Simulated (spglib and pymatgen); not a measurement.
```cif
data_Ag6Br18K6
_chemical_formula_sum 'K6 Ag6 Br18'
_space_group_name_H-M_alt 'R3c :H'
_space_group_IT_number 161
_space_group_name_Hall 'R 3 -2"c'
_cell_length_a 7.61129
_cell_length_b 7.61129
_cell_length_c 17.96580
_cell_angle_alpha 90.000
_cell_angle_beta 90.000
_cell_angle_gamma 120.000
loop_
_atom_site_label
_atom_site_type_symbol
_atom_site_symmetry_multiplicity
_atom_site_Wyckoff_symbol
_atom_site_fract_x
_atom_site_fract_y
_atom_site_fract_z
_atom_site_occupancy
K1 K 6 a 0.00000 0.00000 0.25768 1
Ag1 Ag 6 a 0.00000 0.00000 0.00479 1
Br1 Br 18 b 0.10995 0.33235 0.08867 1
```

List the strongest reflections for Cu Kα radiation (λ = 1.54184 Å).

Simulated powder pattern, Cu Kα, λ = 1.54184 Å (kinematic, ideal powder, no thermal factors, no anomalous dispersion; the 30 strongest lines at most, above 1 %, up to 2θ = 90°):

| 2θ (°) | d (Å) | I/Imax (%) | hkl |
|---|---|---|---|
| 16.68 | 5.314 | 89 | (0 1 -1 2) |
| 23.37 | 3.806 | 7.8 | (1 1 -2 0) |
| 23.98 | 3.712 | 13 | (1 0 -1 4) |
| 27.77 | 3.212 | 31 | (1 1 -2 3) |
| 28.86 | 3.094 | 22 | (2 0 -2 2) |
| 29.84 | 2.994 | 11 | (0006) |
| 33.73 | 2.657 | 100 | (0 2 -2 4) |
| 36.41 | 2.468 | 12 | (2 1 -3 1) |
| 37.46 | 2.401 | 19 | (1 2 -3 2) |
| 38.25 | 2.353 | 29 | (1 1 -2 6) |
| 41.08 | 2.197 | 10 | (3 0 -3 0) |
| 41.45 | 2.179 | 8.2 | (2 1 -3 4) |
| 44.24 | 2.047 | 6.6 | (1 2 -3 5) |
| 47.80 | 1.903 | 23 | (2 2 -4 0) |
| 49.09 | 1.856 | 33 | (2 0 -2 8) |
| 50.16 | 1.819 | 16 | (1 3 -4 1) |
| 50.98 | 1.791 | 15 | (3 1 -4 2) |
| 51.71 | 1.768 | 5.4 | (1 1 -2 9) |
| 56.48 | 1.629 | 11 | (3 1 -4 5) |
| 59.78 | 1.547 | 9.3 | (4 0 -4 4) |
| 61.98 | 1.497 | 6.6 | (0 0 0 12) |
| 62.36 | 1.489 | 8.2 | (1 3 -4 7) |
| 65.08 | 1.433 | 7.5 | (3 2 -5 4) |
| 66.90 | 1.399 | 7.2 | (4 1 -5 3)+(1 4 -5 3) |
| 70.94 | 1.329 | 5.5 | (0 4 -4 8) |
| 73.97 | 1.281 | 4.8 | (1 3 -4 10) |
| 75.10 | 1.265 | 4.9 | (0 5 -5 4) |
| 75.85 | 1.254 | 4.7 | (2 3 -5 8) |
| 76.81 | 1.241 | 6.3 | (3 3 -6 3) |
| 81.87 | 1.177 | 9.3 | (2 2 -4 12) |

Structure: Materials Project mp-998553, relaxed with DFT. By spglib and pymatgen, symprec 0.01 Å.
